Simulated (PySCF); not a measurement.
Gas-phase reaction: 2 GaOH + Ga2H6 ⇌ 4 GaH + 2 H2O

Energies from PySCF, thermal terms from the rigid-rotor harmonic-oscillator model, ideal gas at 1 bar. † marks an energy on the PBE0/def2-TZVP geometry and frequencies; other levels use their own. MP2 freezes the core. 6-31G* has spherical d functions here. All species are closed-shell singlets. Ga: all electrons, no relativistic terms. GaOH, Ga2H6, GaH: computed as isolated molecules; such fragments, hydroxides, amides, oligomers or adducts are transient or little studied in the gas. MP2 isn't extrapolated to the basis-set limit.

```csv
level,"ΔH°(298 K), kJ"
HF/6-31G*,425
HF/def2-TZVP†,?
M06-2X/def2-TZVP†,526
MP2/def2-TZVPP†,?
PBE0/def2-QZVP†,514
```

**Question.** What belongs in the gaps?

**Answer.** 
- HF/def2-TZVP†, ΔH°(298 K), kJ: 423
- MP2/def2-TZVPP†, ΔH°(298 K), kJ: 575
